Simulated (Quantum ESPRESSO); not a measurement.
Input and output of a self-consistent single point for Be2C (Fm-3m, 3 atoms in the cell) (Quantum ESPRESSO)

Level of theory: PBE, GBRV 1.5 ultrasoft (PBE) pseudopotentials (plane waves; Quantum ESPRESSO).

Input:

```fortran
&CONTROL
 calculation = 'scf'
 prefix = 'run'
 outdir = './tmp'
 pseudo_dir = './'
 tprnfor = .true.
 tstress = .true.
/
&SYSTEM
 ibrav = 2
 celldm(1) = 8.2014113809
 nat = 3
 ntyp = 2
 ecutwfc = 40
 ecutrho = 200
 occupations = 'smearing'
 smearing = 'fd'
 degauss = 0.0036749
/
&ELECTRONS
 conv_thr = 1.0d-10
/
ATOMIC_SPECIES
Be     9.0122  be_pbe_v1.4.uspp.F.UPF
C     12.0110  c_pbe_v1.2.uspp.F.UPF
ATOMIC_POSITIONS {angstrom}
Be   -1.0850000000    1.0850000000    1.0850000000
Be   -3.2550000000    3.2550000000    3.2550000000
C     0.0000000000    0.0000000000    0.0000000000
K_POINTS {automatic}
7 7 7  0 0 0
```

The program printed (abridged):

```
     G-vector sticks info
     --------------------
     sticks:   dense  smooth     PW     G-vecs:    dense   smooth      PW
     Sum         463     367    121                 6615     4693     893

     bravais-lattice index     =            2
     lattice parameter (alat)  =       8.2014  a.u.
     unit-cell volume          =     137.9132 (a.u.)^3
     number of atoms/cell      =            3
     number of atomic types    =            2
     number of electrons       =        12.00
     number of Kohn-Sham states=           10
     kinetic-energy cutoff     =      40.0000  Ry
     charge density cutoff     =     200.0000  Ry
     scf convergence threshold =      1.0E-10
     mixing beta               =       0.7000
     number of iterations used =            8  plain     mixing
     Exchange-correlation= SLA  PW   PBE  PBE
                           (   1   4   3   4   0   0   0)

     crystal axes: (cart. coord. in units of alat)
               a(1) = (  -0.500000   0.000000   0.500000 )
               a(2) = (   0.000000   0.500000   0.500000 )
               a(3) = (  -0.500000   0.500000   0.000000 )

     reciprocal axes: (cart. coord. in units 2 pi/alat)
               b(1) = ( -1.000000 -1.000000  1.000000 )
               b(2) = (  1.000000  1.000000  1.000000 )
               b(3) = ( -1.000000  1.000000 -1.000000 )

     ./be_pbe_v1.4.uspp.F.UPF
     Pseudo is Ultrasoft, Zval =  4.0
     Using radial grid of  769 points,  6 beta functions with:
     Q(r) pseudized with 10 coefficients,  rinner =    1.000   1.000   1.000
                                                       1.000   1.000

     ./c_pbe_v1.2.uspp.F.UPF
     Pseudo is Ultrasoft + core correction, Zval =  4.0
     Using radial grid of  721 points,  4 beta functions with:
     Q(r) pseudized with  8 coefficients,  rinner =    1.100   1.100   1.100

     atomic species   valence    mass     pseudopotential
     Be                4.00     9.01220     Be( 1.00)
     C                 4.00    12.01100     C ( 1.00)

     48 Sym. Ops., with inversion, found

   Cartesian axes

     site n.     atom                  positions (alat units)
         1        Be     tau(   1) = (  -0.2500000   0.2500000   0.2500000  )
         2        Be     tau(   2) = (  -0.7500000   0.7500000   0.7500000  )
         3        C      tau(   3) = (   0.0000000   0.0000000   0.0000000  )

     number of k points=    20  Fermi-Dirac smearing, width (Ry)=  0.0037
                       cart. coord. in units 2pi/alat
        k(    1) = (   0.0000000   0.0000000   0.0000000), wk =   0.0058309
        k(    2) = (  -0.1428571   0.1428571  -0.1428571), wk =   0.0466472
        k(    3) = (  -0.2857143   0.2857143  -0.2857143), wk =   0.0466472
   [... 17 lines left out ...]

     Dense  grid:     6615 G-vectors     FFT dimensions: (  27,  27,  27)

     Smooth grid:     4693 G-vectors     FFT dimensions: (  24,  24,  24)

     Initial potential from superposition of free atoms

     starting charge      11.9996, renormalised to      12.0000

     Self-consistent Calculation

     iteration #  1     ecut=    40.00 Ry     beta= 0.70
     Davidson diagonalization with overlap
     ethr =  1.00E-02,  avg # of iterations =  2.0

     total energy              =     -67.94418500 Ry
     estimated scf accuracy    <       0.25328190 Ry

     iteration #  2     ecut=    40.00 Ry     beta= 0.70
     Davidson diagonalization with overlap
     ethr =  2.11E-03,  avg # of iterations =  2.0

     total energy              =     -68.01722256 Ry
     estimated scf accuracy    <       0.10013918 Ry

     iteration #  3     ecut=    40.00 Ry     beta= 0.70
     Davidson diagonalization with overlap
     ethr =  8.34E-04,  avg # of iterations =  2.0

     total energy              =     -68.03390322 Ry
     estimated scf accuracy    <       0.00097875 Ry

   [... 5 blocks of this kind left out ...]

     iteration #  9     ecut=    40.00 Ry     beta= 0.70
     Davidson diagonalization with overlap
     ethr =  6.02E-10,  avg # of iterations =  1.3

     total energy              =     -68.03414616 Ry
     estimated scf accuracy    <       0.00000003 Ry

     iteration # 10     ecut=    40.00 Ry     beta= 0.70
     Davidson diagonalization with overlap
     ethr =  2.72E-10,  avg # of iterations =  2.0

     End of self-consistent calculation

          k = 0.0000 0.0000 0.0000 (   609 PWs)   bands (ev):

   -89.4801 -89.4450  -4.9937   9.9690   9.9690   9.9690  14.1064  14.1064
    14.1064  16.6637

          k =-0.1429 0.1429-0.1429 (   576 PWs)   bands (ev):

   -89.4774 -89.4462  -4.6710   7.6932   9.4269   9.4269  14.8868  14.8868
    15.3530  17.4401

   [... 18 blocks of this kind left out ...]

     the Fermi energy is    10.6547 ev

!    total energy              =     -68.03414617 Ry
     estimated scf accuracy    <          1.2E-11 Ry
     smearing contrib. (-TS)   =      -0.00000000 Ry
     internal energy E=F+TS    =     -68.03414617 Ry

     The total energy is F=E-TS. E is the sum of the following terms:
     one-electron contribution =     -27.18657838 Ry
     hartree contribution      =      10.45091143 Ry
     xc contribution           =     -13.95506112 Ry
     ewald contribution        =     -37.34341810 Ry

     convergence has been achieved in  10 iterations

     Forces acting on atoms (cartesian axes, Ry/au):

     atom    1 type  1   force =     0.00000000   -0.00000000    0.00000000
   [... zero for the other atoms too ...]

     Total force =     0.000000     Total SCF correction =     0.000000

          total   stress  (Ry/bohr**3)                   (kbar)     P=      -16.84
  -0.00011445  -0.00000000   0.00000000          -16.84       -0.00        0.00
  -0.00000000  -0.00011445   0.00000000           -0.00      -16.84        0.00
   0.00000000   0.00000000  -0.00011445            0.00        0.00      -16.84

   JOB DONE.
```

The run converged in 10 iterations.

The starting cell has typed, rounded lattice constants, without a prior relaxation at this level.
